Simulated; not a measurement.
A run for the program: SC-NEVPT2 on CASSCF(2,2)/cc-pVDZ on C2H2 (SMILES [C]=C), a point of a bond scan (R = 2.936 Å).

Input for the program:
```yaml
crystal:
  periodic: [false, false, false]
  atoms:
    - {symbol: C, position_ang: [-0.43460283, 0.06538918, 0.17880893]}
    - {symbol: C, position_ang: [0.74775427, -0.11250512, -0.30764904]}
    - {symbol: H, position_ang: [-0.88531731, 2.02946176, 2.31397136]}
    - {symbol: H, position_ang: [-1.27737453, -0.51012788, -0.19656920]}
basis:
  gaussian:
    orbitals: cc-pVDZ
    pivot_positions_ang: [[-0.43460283, 0.06538918, 0.17880893], [0.74775427, -0.11250512, -0.30764904], [-0.88531731, 2.02946176, 2.31397136], [-1.27737453, -0.51012788, -0.19656920]]
magnetization: {spin_polarized: false}
correlation: {method: sc_nevpt2, electrons: outside_noble_gas, active_space: {window: {electrons: 2, orbitals: 2}}}
output: {orbitals: {seedname: ./end}}
```

Output:

```
WARN dft: RAYON_NUM_THREADS=1 ignored (pool sized by the plan → 1); use --threads N
Functional definition: HF
integrals: 0.00 GiB planned
408 factors; integrals over basis functions are off by at most 3.5e-4 eV
mean field: 0.05 GiB planned
mean field evaluation 1: about -2076.5098 eV, gradient 2.5e1 eV
mean field evaluation 2: about -2076.5104 eV, gradient 2.5e1 eV
mean field evaluation 4: about -2081.1692 eV, gradient 6.3e0 eV
mean field evaluation 8: about -2081.5271 eV, gradient 2.4e-1 eV
mean field evaluation 16: about -2078.0597 eV, gradient 7.7e0 eV
mean field evaluation 32: about -2076.8720 eV, gradient 2.0e-2 eV
mean field -2081.52789716 eV, -76.4947393102 hartree, gradient 2.3e-6 eV, S^2 0.000000; 3 other end points of the search recorded, 0 dependent functions left out; unrestricted orbitals would lower it
reference -2081.52789716 eV, -76.4947393102 hartree; 7, 7 occupied and 31, 31 virtual orbitals, 408 factors
configuration interaction: 0.05 GiB planned
configuration interaction: 0.00 GiB planned
state -2085.02493691 eV, -76.6232531506 hartree
state -2085.02493691 eV, -76.6232531506 hartree; corrected -2090.69232921 eV, -76.8315259764 hartree
Total energy: -2090.69232921 eV, -76.8315259764 hartree
```

Self-consistency was reached.

Cost: very roughly 0.5 core-seconds.
